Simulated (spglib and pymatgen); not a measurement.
An unreduced description of a crystal follows.

```
CELL_PARAMETERS angstrom
      2.62556     4.03997    -4.56304
      1.20125    10.15020    -6.72467
      2.81127    10.23918     1.42193
ATOMIC_POSITIONS crystal
  Ba 0.80490 0.31159 0.46215
  Ba 0.37460 0.08907 0.03185
  Cu 0.08975 0.70033 0.74700
  O  0.76681 0.57013 0.42406
  O  0.41269 0.83053 0.06994
  O  0.66561 0.25963 0.81014
  O  0.51389 0.14103 0.68386
  O  0.53933 0.62831 0.68386
  O  0.74921 0.79515 0.40646
  O  0.64017 0.77235 0.81014
  O  0.43029 0.60551 0.08754
  P  0.29114 0.86621 0.94839
  P  0.88836 0.53445 0.54561
```

Question: Determine the space group and list the independent atoms.

Answer: Monoclinic, point group 2/m, Pearson symbol mS26; the primitive cell holds 13 atoms. Sites, in one of the equivalent choices of origin:

Space group C2/m (No. 12); a = 12.235 Å, b = 5.143 Å, c = 6.916 Å, α = γ = 90.00°, β = 105.70°

| atom | site | symmetry | x | y | z |
|---|---|---|---|---|---|
| Ba | 4i | m | 0.1736 | 0.0000 | 0.2151 |
| Cu | 2d | 2/m | 0.0000 | 0.5000 | 0.5000 |
| P | 4i | m | 0.1327 | 0.0000 | 0.7014 |
| O | 8j | 1 | 0.1212 | 0.2436 | 0.5631 |
| O | 4i | m | 0.2457 | 0.5000 | 0.1595 |
| O | 4i | m | 0.0469 | 0.0000 | 0.8229 |

Coordinates from mp-9372 of the Materials Project (computed, not measured). By spglib and pymatgen, symprec 0.01 Å.
